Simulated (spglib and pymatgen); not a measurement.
**La₂(CuNi)₅: one structure**

Space group Pmmm (No. 47); a = 3.9380 Å, b = 5.0810 Å, c = 8.7441 Å, α = β = γ = 90.00°

```json
[
 {"atom": "La", "site": "1e", "symmetry": "mmm", "x": "0.0000", "y": "0.5000", "z": "0.0000"},
 {"atom": "La", "site": "1c", "symmetry": "mmm", "x": "0.0000", "y": "0.0000", "z": "0.5000"},
 {"atom": "Cu", "site": "2r", "symmetry": "mm2", "x": "0.0000", "y": "0.5000", "z": "0.3295"},
 {"atom": "Cu", "site": "2q", "symmetry": "mm2", "x": "0.0000", "y": "0.0000", "z": "0.1665"},
 {"atom": "Cu", "site": "1h", "symmetry": "mmm", "x": "0.5000", "y": "0.5000", "z": "0.5000"},
 {"atom": "Ni", "site": "1b", "symmetry": "mmm", "x": "0.5000", "y": "0.0000", "z": "0.0000"},
 {"atom": "Ni", "site": "4v", "symmetry": "m..", "x": "0.5000", "y": "0.2489", "z": "0.2491"}
]
```

### Question
List the strongest reflections for Cu Kα radiation (λ = 1.54184 Å).

### Answer
Simulated powder pattern, Cu Kα, λ = 1.54184 Å (kinematic, ideal powder, no thermal factors, no anomalous dispersion; the 30 strongest lines at most, above 1 %, up to 2θ = 90°):

| 2θ (°) | d (Å) | I/Imax (%) | hkl |
|---|---|---|---|
| 22.58 | 3.938 | 6.1 | (100) |
| 30.48 | 2.932 | 38 | (111) |
| 30.55 | 2.926 | 17 | (102) |
| 35.33 | 2.541 | 16 | (020) |
| 35.51 | 2.528 | 30 | (013) |
| 41.09 | 2.197 | 32 | (022) |
| 41.30 | 2.186 | 17 | (004) |
| 42.34 | 2.135 | 49 | (120) |
| 42.49 | 2.128 | 100 | (113) |
| 46.10 | 1.969 | 38 | (200) |
| 47.39 | 1.918 | 11 | (122) |
| 47.58 | 1.911 | 4.9 | (104) |
| 59.39 | 1.556 | 6.8 | (220) |
| 59.51 | 1.553 | 13 | (213) |
| 60.43 | 1.532 | 5.4 | (131) |
| 60.63 | 1.527 | 5.3 | (124) |
| 60.75 | 1.525 | 4.7 | (115) |
| 63.44 | 1.466 | 17 | (222) |
| 63.53 | 1.464 | 5.3 | (033) |
| 63.60 | 1.463 | 8.9 | (204) |
| 63.87 | 1.457 | 2.7 | (006) |
| 68.34 | 1.373 | 23 | (133) |
| 68.67 | 1.367 | 11 | (106) |
| 74.73 | 1.270 | 8.2 | (040) |
| 75.16 | 1.264 | 16 | (026) |
| 75.61 | 1.258 | 2.8 | (311) |
| 82.00 | 1.175 | 5.1 | (233) |
| 82.76 | 1.166 | 6.4 | (320) |
| 82.86 | 1.165 | 13 | (313) |
| 89.16 | 1.098 | 3.5 | (044) |

Coordinates from mp-1223292 of the Materials Project (computed, not measured). By spglib and pymatgen, symprec 0.01 Å.
